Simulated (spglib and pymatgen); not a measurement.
Space group P6₃/mmc (No. 194); a = b = 8.322 Å, c = 8.144 Å, α = β = 90.00°, γ = 120.00°

```tsv
atom	site	symmetry	x	y	z
Y	2d	-6m2	0.6667	0.3333	0.2500
Y	2b	-6m2	0.0000	0.0000	0.2500
Co	12j	m..	0.0459	0.3752	0.2500
Co	6g	.2/m.	0.5000	0.5000	0.5000
Co	4f	3m.	0.3333	0.6667	0.1078
Co	12k	.m.	0.3336	0.1668	0.0187
```

Primitive lattice vectors (Å):
```
 8.3222   0.0000   0.0000
-4.1611   7.2073   0.0000
 0.0000   0.0000   8.1441
```

Task: Compute the reciprocal basis b1, b2, b3 (a_i·b_j = 2π δ_ij).

Result: rows in 1/Å:
```
0.7550  0.4359  0.0000
0.0000  0.8718  0.0000
0.0000  0.0000  0.7715
```

Zone volume 0.5078 Å⁻³.

Task: Reduce the Γ-centred 5×5×4 Monkhorst–Pack mesh by symmetry and time reversal: how many points are left?

Result: 15 of 100.

The structure is the DFT-relaxed one (GGA, GGA+U or r2SCAN) of Materials Project entry mp-570718. By spglib and pymatgen, symprec 0.01 Å.
